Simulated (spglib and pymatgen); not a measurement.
The cell below is in an arbitrary setting: basis, origin, orientation and order of atoms are not standard.

```xyz
24
Lattice="9.4349 0.0000 0.0000 -4.7175 -2.6987 0.0000 4.7175 2.6987 -13.5478" Properties=species:S:1:pos:R:3 pbc="T T T"
Al     4.2337    -0.5270    -1.0016
Al     1.9480    -1.9965    -1.0016
Al     1.9480    -1.1087    -7.7755
Al     6.5194    -1.1087    -7.7755
Al    -2.9155    -1.9965    -1.0016
Al     8.9511     0.1206    -7.7755
C      4.2337    -1.5526    -4.3885
C      1.0941    -1.5526    -4.3885
C     -2.0617    -1.5526    -4.3885
C      8.9511     1.1461   -11.1624
C      2.6558     1.1461   -11.1624
C      5.8116     1.1461   -11.1624
Mo     5.7587    -0.6259    -3.3185
Mo     1.0413     0.2194   -10.0924
Mo     7.4261     0.2194    -5.4585
Mo     1.0413     0.2194    -5.4585
Mo     2.7086    -0.6259    -3.3185
Mo     7.4261     0.2194   -10.0924
Mo    10.4762     2.0728   -12.2324
Mo     7.4261     2.0728   -12.2324
Sc    -0.4838    -0.6751    -2.9014
Sc     4.2337     0.2686    -9.6753
Sc     4.2337     0.2686    -5.8757
Sc     4.2337     2.0236   -12.6496
```

**Question.** Determine the space group and list the independent atoms.

**Answer.** Orthorhombic, point group mmm, Pearson symbol oS48; the primitive cell holds 24 atoms. Sites, in one of the equivalent choices of origin:

Space group Cmcm (No. 63); a = 9.4349 Å, b = 5.3974 Å, c = 13.5478 Å, α = 90.00°, β = 90.00°, γ = 90.00°

| atom | site | symmetry | x | y | z |
|---|---|---|---|---|---|
| Sc | 8f | m.. | 0.0000 | 0.1626 | 0.1098 |
| Al | 4c | m2m | 0.0000 | 0.6900 | 0.2500 |
| Al | 8g | ..m | 0.2423 | 0.4178 | 0.2500 |
| Mo | 16h | 1 | 0.3384 | 0.1717 | 0.0790 |
| C | 8e | 2.. | 0.1672 | 0.0000 | 0.0000 |
| C | 4b | 2/m.. | 0.0000 | 0.5000 | 0.0000 |

Structure: Materials Project mp-2646988, relaxed with DFT. Analysis: spglib and pymatgen, 0.01 Å.
